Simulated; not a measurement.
Input (HF/STO-3G):

Input for the program:
```yaml
crystal:
  periodic: [false, false, false]
  atoms:
    - {symbol: N, position_ang: [-0.00000000, -0.00000000, -1.72022924]}
    - {symbol: C, position_ang: [-0.00000000, -0.00000000, -0.58190494]}
    - {symbol: C, position_ang: [0.00000000, 0.00000000, 0.78307236]}
    - {symbol: N, position_ang: [0.00000000, 0.00000000, 1.93863969]}
    - {symbol: H, position_ang: [-0.00000000, -0.00000000, -2.73587765]}
basis:
  gaussian:
    orbitals: STO-3G
hamiltonian:
  xc: {name: HF}
total_charge: 1
relax: {f_tol: 0.003, max_steps: 120}
```

**Question.** What final total energy does it give?

**Answer.** -182.52055 Eh.
